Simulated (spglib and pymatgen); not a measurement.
# CdAg in R-3m

Space group R-3m, hexagonal axes (No. 166); a = b = 3.021 Å, c = 14.350 Å, α = β = 90.00°, γ = 120.00°

```
atom  site  symmetry       x       y       z
----  ----  --------  ------  ------  ------
Cd      3b       -3m  0.0000  0.0000  0.5000
Ag      3a       -3m  0.0000  0.0000  0.0000
```

How many optical modes are there at Γ, of which symmetry, and which show in IR and Raman spectra?

Point group -3m, 2 atoms in the primitive cell, 6 modes. Γ = 2A2u + 2Eu. Acoustic: A2u + Eu. IR active: A2u + Eu. Raman active: none. Silent: none. (Labels as in phonopy's character tables, standard setting.)

Structure: Materials Project mp-1226726, relaxed with DFT. (spglib and pymatgen; tolerance 0.01 Å.)
